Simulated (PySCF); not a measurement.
Gas-phase reaction: H₂CSiH₂ + SiH₄ + 4 SiCl₂ = CH₃SiCl₃ + 5 SiHCl

Method: PySCF energies plus ideal-gas RRHO corrections (1 bar). † marks an energy on the PBE0/def2-TZVP geometry and frequencies; other levels use their own. MP2 freezes the core. 6-31G* has spherical d functions here. All species are closed-shell singlets. B3LYP is the form with VWN-RPA correlation. H₂CSiH₂, SiHCl: computed as isolated molecules; such fragments, hydroxides, amides, oligomers or adducts are transient or little studied in the gas. MP2 isn't extrapolated to the basis-set limit.

ωB97X-V/def2-TZVP† gives ΔH°(298 K) = 153 kJ.

### Question
What do B3LYP/6-31G*, MP2/def2-SVP†, PBE/def2-SVP give?

### Answer
B3LYP/6-31G*: 169 kJ; MP2/def2-SVP†: 163 kJ; PBE/def2-SVP: 200 kJ. For scale, ΔH°(298 K) is 153 kJ at this level, 160 kJ at ωB97M-V/def2-TZVP†, and runs from 86 to 204 kJ over the 19 levels computed.
